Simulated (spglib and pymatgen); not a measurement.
```cif
data_C24Dy16Rh10
_chemical_formula_sum 'Dy16 Rh10 C24'
_space_group_name_H-M_alt 'C2/m'
_space_group_IT_number 12
_space_group_name_Hall '-C 2y'
_cell_length_a 27.94025
_cell_length_b 3.55696
_cell_length_c 7.41836
_cell_angle_alpha 90.000
_cell_angle_beta 93.947
_cell_angle_gamma 90.000
loop_
_space_group_symop_operation_xyz
  'x, y, z'
  '-x, -y, -z'
  '-x, y, -z'
  'x, -y, z'
  'x+1/2, y+1/2, z'
  '-x+1/2, -y+1/2, -z'
  '-x+1/2, y+1/2, -z'
  'x+1/2, -y+1/2, z'
loop_
_atom_site_label
_atom_site_type_symbol
_atom_site_symmetry_multiplicity
_atom_site_Wyckoff_symbol
_atom_site_fract_x
_atom_site_fract_y
_atom_site_fract_z
_atom_site_occupancy
Dy1 Dy 4 i 0.20630 0.50000 0.11600 1
Dy2 Dy 4 i 0.30040 0.00000 0.39080 1
Dy3 Dy 4 i 0.41190 0.00000 0.17170 1
Dy4 Dy 4 i 0.04710 0.50000 0.29690 1
Rh1 Rh 2 a 0.00000 0.00000 0.00000 1
Rh2 Rh 4 i 0.11000 0.00000 0.49260 1
Rh3 Rh 4 i 0.11660 0.00000 0.12770 1
C1 C 4 i 0.02270 0.00000 0.75530 1
C2 C 4 i 0.04780 0.00000 0.61390 1
C3 C 4 i 0.16830 0.00000 0.34720 1
C4 C 4 i 0.21650 0.00000 0.36470 1
C5 C 4 i 0.34130 0.50000 0.12630 1
C6 C 4 i 0.29280 0.50000 0.13100 1
```

Question: List the strongest reflections for Mo Kα radiation (λ = 0.71073 Å).

Answer: Simulated powder pattern, Mo Kα, λ = 0.71073 Å (kinematic, ideal powder, no thermal factors, no anomalous dispersion; the 30 strongest lines at most, above 1 %, up to 2θ = 45°):

```csv
2θ (°),d (Å),I/Imax (%),hkl
12.12,3.366,53,(-4 0 2)
12.60,3.239,16,(-8 0 1)
12.84,3.179,35,(402)
13.61,2.999,33,(510)
13.62,2.997,13,(-6 0 2)
14.65,2.787,35,(10 0 0)
14.88,2.744,39,(511)
15.30,2.670,16,(-10 0 1)
15.40,2.653,100,(710)
16.07,2.543,64,(112)
16.33,2.503,99,(-3 1 2)
16.60,2.462,43,(711)
16.65,2.454,19,(802)
16.73,2.442,36,(312)
17.60,2.323,15,(12 0 0)
17.75,2.304,23,(-10 0 2)
17.87,2.289,13,(512)
17.96,2.277,16,(403)
18.08,2.261,17,(-9 1 1)+(-12 0 1)
18.55,2.204,15,(-7 1 2)
19.31,2.119,18,(603)
21.67,1.890,15,(14 0 1)
22.14,1.851,22,(-2 0 4)
23.05,1.778,46,(020)
25.13,1.634,14,(-3 1 4)
26.12,1.572,15,(-4 2 2)
26.52,1.549,15,(514)
27.42,1.499,12,(10 2 0)
27.61,1.489,22,(17 1 0)
32.18,1.282,17,(-2 2 4)+(024)
```

Coordinates from mp-1192193 of the Materials Project (computed, not measured). By spglib and pymatgen, symprec 0.01 Å.
